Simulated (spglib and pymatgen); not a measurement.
# Er3(CuSn)4: one structure

Space group Immm (No. 71); a = 4.4609 Å, b = 6.9338 Å, c = 14.6269 Å, α = β = γ = 90.00°

| atom | site | symmetry | x | y | z |
|---|---|---|---|---|---|
| Er | 2a | mmm | 0.0000 | 0.0000 | 0.0000 |
| Er | 4j | mm2 | 0.0000 | 0.5000 | 0.1311 |
| Cu | 8l | m.. | 0.0000 | 0.3111 | 0.3280 |
| Sn | 4i | mm2 | 0.0000 | 0.0000 | 0.2157 |
| Sn | 4h | m2m | 0.0000 | 0.2035 | 0.5000 |

Q: List the strongest reflections for Fe Kα radiation (λ = 1.93735 Å).

A: Simulated powder pattern, Fe Kα, λ = 1.93735 Å (kinematic, ideal powder, no thermal factors, no anomalous dispersion; the 30 strongest lines at most, above 1 %, up to 2θ = 90°):

```csv
2θ (°),d (Å),I/Imax (%),hkl
32.45,3.467,10,(020)
33.74,3.338,3.5,(112)
34.23,3.291,6.3,(103)
36.02,3.133,3.7,(022)
42.13,2.695,29,(015)
42.20,2.691,100,(121)
43.42,2.619,99,(114)
46.65,2.446,3.5,(105)
46.83,2.438,16,(006)
47.89,2.387,7.3,(123)
51.48,2.230,41,(200)
55.27,2.088,22,(033)
57.92,2.001,6.0,(017)
57.98,1.999,19,(125)
58.71,1.976,8.3,(132)
62.18,1.876,3.8,(220)
63.98,1.828,3.5,(008)
64.57,1.814,9.6,(035)
65.54,1.790,7.8,(134)
67.95,1.733,8.5,(040)
68.63,1.718,15,(215)
71.35,1.661,9.7,(127)
72.12,1.646,9.3,(206)
74.19,1.606,4.7,(141)
78.74,1.527,4.9,(109)
78.90,1.524,17,(233)
81.15,1.489,4.8,(217)
86.48,1.414,3.4,(208)
87.01,1.407,9.2,(235)
87.76,1.397,7.8,(129)
```

Structure: Materials Project mp-1095537, relaxed with DFT. By spglib and pymatgen, symprec 0.01 Å.
